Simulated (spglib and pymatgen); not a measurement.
# Sr₃Ca(CuO₃)₂ structure problem

```
CELL_PARAMETERS angstrom
      6.51448    -1.96863     0.00000
      6.51448     1.96863     0.00000
     -1.86120     0.00000     6.71333
ATOMIC_POSITIONS crystal
  Sr 0.14740 0.14740 0.32370
  Sr 0.85240 0.85240 0.17340
  Sr 0.85170 0.85170 0.67830
  Ca 0.14590 0.14590 0.82300
  Cu 0.49940 0.49940 0.99380
  Cu 0.50100 0.50100 0.50640
  O  0.34540 0.34540 0.42210
  O  0.34000 0.34000 0.92050
  O  0.65500 0.65500 0.58840
  O  0.65500 0.65500 0.06670
  O  0.00370 0.00370 0.50950
  O  0.00320 0.00320 0.99430
```

Q: Convert this structure to an XYZ file.

A: 
```xyz
12
Lattice="6.5145 -1.9686 0.0000 6.5145 1.9686 0.0000 -1.8612 0.0000 6.7133" Properties=species:S:1:pos:R:3 pbc="T T T"
Sr     1.3180     0.0000     2.1731
Sr    10.7831     0.0000     1.1641
Sr     9.8343     0.0000     4.5536
Ca     0.3692     0.0000     5.5251
Cu     4.6570     0.0000     6.6717
Cu     5.5850     0.0000     3.3996
O      3.7146     0.0000     2.8337
O      2.7166     0.0000     6.1796
O      7.4388     0.0000     3.9501
O      8.4098     0.0000     0.4478
O     -0.9001     0.0000     3.4204
O     -1.8089     0.0000     6.6751
```

Structure: Materials Project mp-1218473, relaxed with DFT. (spglib and pymatgen; tolerance 0.01 Å.)
